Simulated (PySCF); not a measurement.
Gas-phase reaction: GaH3 + 6 Cl = GaCl3 + 3 HCl

Computed with PySCF (xtb for GFN2) and rigid-rotor harmonic-oscillator thermochemistry at 1 bar. † marks an energy on the PBE0/def2-TZVP geometry and frequencies; other levels use their own. CCSD(T) freezes the core. 6-31G* has spherical d functions here. Open shells (unrestricted): Cl (multiplicity 2, electronic degeneracy 6); the rest are closed-shell singlets. GFN2 has no spin-polarisation term. Spin-orbit splitting is ignored; it lowers the true energy and changes the entropy of Cl. B3LYP is the form with VWN-RPA correlation. Ga: all electrons, no relativistic terms. GaH3: computed as isolated molecules; such fragments, hydroxides, amides, oligomers or adducts are transient or little studied in the gas. CCSD(T) isn't extrapolated to the basis-set limit; its ΔH°(298 K) is -1458.3 kJ in def2-SVP and -1550.1 kJ in def2-TZVPP. The harmonic model lacks anharmonicity and excited electronic states, which grow with temperature; levels with a mode under 35 cm⁻¹ are left out.

ΔH° and ΔS° at 298 K: B3LYP/6-31G* -1440 kJ, -340 J/K; CCSD(T)/def2-TZVPP† -1550 kJ, -342 J/K; GFN2-xTB -1626 kJ, -338 J/K; M06-2X/def2-TZVP† -1624 kJ, -342 J/K.

**Question.** With the heat capacities included, give log10 K (1 bar) at 500, 600, 1000, 1600, 2000 K from B3LYP/6-31G*, CCSD(T)/def2-TZVPP†, GFN2-xTB, M06-2X/def2-TZVP†.

**Answer.** 
| T (K) | B3LYP/6-31G* | CCSD(T)/def2-TZVPP† | GFN2-xTB | M06-2X/def2-TZVP† |
|---|---|---|---|---|
| 500 | 132.7 | 144.0 | 152.1 | 151.7 |
| 600 | 107.6 | 117.0 | 123.8 | 123.4 |
| 1000 | 57.2 | 62.9 | 67.0 | 66.7 |
| 1600 | 28.7 | 32.2 | 34.8 | 34.6 |
| 2000 | 19.2 | 22.0 | 24.0 | 23.9 |
